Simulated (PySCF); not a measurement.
Gas-phase reaction: CrO₃ + F₂ → CrO₂F₂ + O

Method: PySCF energies plus ideal-gas RRHO corrections (1 bar). † marks an energy on the PBE0/def2-TZVP geometry and frequencies; other levels use their own. Open shells (unrestricted): O (multiplicity 3); the rest are closed-shell singlets. Spin-orbit splitting is ignored; it lowers the true energy and changes the entropy of O. Strong static correlation: CrO₃.

PBE0/def2-SVP† gives ΔH°(298 K) = -310 kJ.

### Question
What do PBE0/def2-TZVP, r2SCAN/def2-TZVP†, PBE0/def2-QZVP† give?

### Answer
PBE0/def2-TZVP: -317 kJ; r2SCAN/def2-TZVP†: -324 kJ; PBE0/def2-QZVP†: -326 kJ. For scale, ΔH°(298 K) is -310 kJ at this level, -312 kJ at ωB97M-V/def2-TZVP†, and runs from -586 to -110 kJ over the 20 levels computed.
